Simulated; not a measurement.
A thermal frame of composition SiGe3, cell Si16Ge48, made by rapid cooling of the melt [in the run: its atoms still diffused; mean temperature 794 K (target 680 K); density 4.49 g/cm³, volume +3 % from the start cell's; mean pressure 0.5 GPa against a target of 0], from MD with PBE at 680 K. All values below come from PBE (plane waves, norm-conserving potentials).

| Property | Value |
|---|---|
| plane-wave cutoff | 370 eV |
| k-points | 2x2x2 mesh shifted by half a step |
| Fermi-Dirac width | 0.059 eV |
| spin | not polarised; no spin-orbit coupling |



```xyz
64
Lattice="11.3339 0.0000 0.0000 0.0000 11.3339 0.0000 0.0000 0.0000 11.3339" Properties=species:S:1:pos:R:3 pbc="T T T"
Si     9.6147     0.2455    -0.4394
Si     3.6095     5.2363     2.8309
Si    12.3610    -1.5868    13.7083
Si     1.0312    11.0416    15.7222
Si    -1.5045     9.9313    -2.0908
Si     7.2709    -1.8395     7.6367
Si     2.6697     4.9809     5.4142
Si     4.7387     2.3439     7.5162
Si    -1.2832     9.1312     2.3264
Si    14.1506     0.7450    -3.4861
Si    -1.7955     8.6451     0.1138
Si     3.7153    -1.2240    -2.0450
Si    -8.3121    -0.7072     5.8666
Si    -6.4129     7.8075     0.1149
Si    16.3401     5.8558     4.4462
Si    13.9221    -2.5096    18.9580
Ge     2.9849     0.6592    22.3235
Ge    -1.9480     6.0200     6.0872
Ge    -5.4441     6.6415    -2.5709
Ge     5.2466     5.6212     1.1873
Ge     0.4860    -5.9881    -3.4013
Ge    -4.2617     5.1915     6.7322
Ge     2.7702    -2.1915    11.6751
Ge     8.3516    11.0996     1.9265
Ge    -0.1576     4.2125     3.6401
Ge     5.9735    -0.9838    -1.7435
Ge    -0.0843    -1.1066     6.6964
Ge     6.1499     1.3944     2.6319
Ge     7.0430     6.2493     2.7618
Ge     0.8438     0.6252     9.4172
Ge    12.7410    15.4459     1.8399
Ge     2.7247    -3.5736    14.3909
Ge     5.7565    10.7205     5.6736
Ge     8.9397     0.0364     7.3463
Ge     7.3567     2.1616    11.5587
Ge     5.2097     3.4963     5.3795
Ge     1.2709    -9.1338     4.1249
Ge    -1.7667    -1.8927     4.8288
Ge     7.7579     6.6078    -0.8291
Ge    11.5610     0.4172    12.4031
Ge     7.3743     3.6585    14.9095
Ge     2.0036     2.9130     6.3578
Ge     1.1918    -4.6629     4.7362
Ge    -0.5683     3.2182    11.1353
Ge     6.9774    -3.5565     5.7108
Ge     4.8143     3.3661    -0.2225
Ge    -2.6331     7.4002     8.1630
Ge     7.7230    11.6506     4.2314
Ge    -2.5679    15.9442    12.2705
Ge    14.6612     2.2217     1.6975
Ge    -7.0054    -6.7099     8.7803
Ge     2.7846     6.4067    -3.3547
Ge     9.9087    13.5269     1.9222
Ge    12.7074     5.0178    10.5797
Ge    -1.6296     6.5290     2.5768
Ge     4.1163     1.3904     4.2474
Ge    -0.7226     6.3137    -0.0817
Ge     7.8010     3.8895     9.8109
Ge    -0.0207    -3.7189     6.6293
Ge    10.0658     1.9944     9.0866
Ge    18.0268     1.1067     8.4334
Ge    12.1138     8.1115     9.1818
Ge     4.0641    -3.4045     5.4862
Ge     7.0615     9.3286     0.2650
```

Give the forces on all atoms (eV/Å), the static pressure (no kinetic part).


```csv
atom,Fx Fy Fz
Si1,-0.186 0.377 0.259
Si2,-2.227 -0.185 -0.722
Si3,0.012 -0.279 0.026
Si4,0.363 -0.162 0.518
Si5,0.516 -1.021 0.077
Si6,-0.194 0.001 -0.102
Si7,1.126 0.230 0.172
Si8,-0.413 0.230 0.483
Si9,0.378 -0.114 0.578
Si10,0.666 -0.018 -0.282
Si11,-0.214 -0.320 -1.177
Si12,-1.243 0.086 0.023
Si13,-0.189 0.252 -0.107
Si14,0.454 0.355 -0.204
Si15,1.101 -0.051 1.304
Si16,0.462 0.555 -0.292
Ge17,-0.381 -0.327 -0.082
Ge18,0.034 -0.187 -0.420
Ge19,-0.336 0.334 -0.094
Ge20,0.086 -0.389 -1.264
Ge21,-0.294 -0.631 0.095
Ge22,-0.231 0.045 0.126
Ge23,-0.106 0.085 -0.550
Ge24,0.321 -0.574 -1.078
Ge25,-1.386 0.577 0.794
Ge26,1.299 -0.165 -0.175
Ge27,0.473 0.375 -0.246
Ge28,-0.200 0.896 -0.794
Ge29,0.443 -0.071 0.564
Ge30,0.150 -0.282 0.086
Ge31,1.379 0.025 -0.924
Ge32,0.164 0.058 0.087
Ge33,-0.123 -0.248 0.496
Ge34,-0.398 0.342 -0.369
Ge35,-0.517 -0.576 0.449
Ge36,0.315 -0.102 -0.240
Ge37,0.335 -0.980 -0.290
Ge38,-0.737 0.012 -0.193
Ge39,0.391 -0.065 0.392
Ge40,0.710 -0.026 -0.165
Ge41,-0.105 -0.241 -0.084
Ge42,-0.199 -0.315 0.911
Ge43,-0.299 0.067 -0.968
Ge44,0.624 0.550 -0.320
Ge45,0.069 0.000 -0.237
Ge46,0.399 0.434 -0.036
Ge47,-0.124 0.354 0.480
Ge48,0.387 -0.117 1.605
Ge49,-0.448 -0.170 0.032
Ge50,-0.222 0.241 0.363
Ge51,0.474 -1.198 0.490
Ge52,0.170 -0.385 -0.434
Ge53,-0.273 0.221 1.251
Ge54,0.119 -0.078 0.121
Ge55,0.173 0.245 0.409
Ge56,-0.641 0.129 -0.091
Ge57,-0.126 0.456 0.018
Ge58,-0.064 0.180 -0.794
Ge59,-0.381 0.532 0.164
Ge60,-0.387 0.121 -0.527
Ge61,0.208 0.740 -0.031
Ge62,-0.422 0.243 0.652
Ge63,-0.227 0.359 -0.072
Ge64,-0.506 -0.433 0.338
```
static pressure (no kinetic part): -0.17 GPa
